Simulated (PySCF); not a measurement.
Gas-phase reaction: 2 H₃SiPH₂ + H → 2 PH₃ + Si₂H₅

Computed with PySCF and rigid-rotor harmonic-oscillator thermochemistry at 1 bar. † marks an energy on the PBE0/def2-TZVP geometry and frequencies; other levels use their own. CCSD(T) freezes the core. 6-31G* has spherical d functions here. Open shells (unrestricted): H (multiplicity 2), Si₂H₅ (multiplicity 2); the rest are closed-shell singlets. B3LYP is the form with VWN-RPA correlation. Si₂H₅: computed as isolated molecules; such fragments, hydroxides, amides, oligomers or adducts are transient or little studied in the gas. CCSD(T) isn't extrapolated to the basis-set limit; its ΔH°(298 K) is -56.0 kJ in def2-SVP and -47.3 kJ in def2-TZVPP. The harmonic model lacks anharmonicity and excited electronic states, which grow with temperature; levels with a mode under 35 cm⁻¹ are left out. Internal rotation in H₃SiPH₂, Si₂H₅ is treated as a harmonic vibration of one conformer, which makes the entropy rough.

ΔH° and ΔS° at 298 K: B3LYP/6-31G* -62 kJ, 38 J/K; BLYP/def2-TZVP† -65 kJ, 38 J/K; CCSD(T)/def2-SVP† -56 kJ, 38 J/K; CCSD(T)/def2-TZVPP† -47 kJ, 38 J/K.

Q: With the heat capacities included, give log10 K (1 bar) at 500, 1400, 1800, 2000, 2500 K from B3LYP/6-31G*, BLYP/def2-TZVP†, CCSD(T)/def2-SVP†, CCSD(T)/def2-TZVPP†.

A: 
```tsv
T (K)	B3LYP/6-31G*	BLYP/def2-TZVP†	CCSD(T)/def2-SVP†	CCSD(T)/def2-TZVPP†
500	8.3	8.7	7.8	6.8
1400	3.6	3.7	3.4	3.0
1800	2.9	3.0	2.7	2.5
2000	2.6	2.7	2.5	2.2
2500	2.1	2.2	2.0	1.8
```
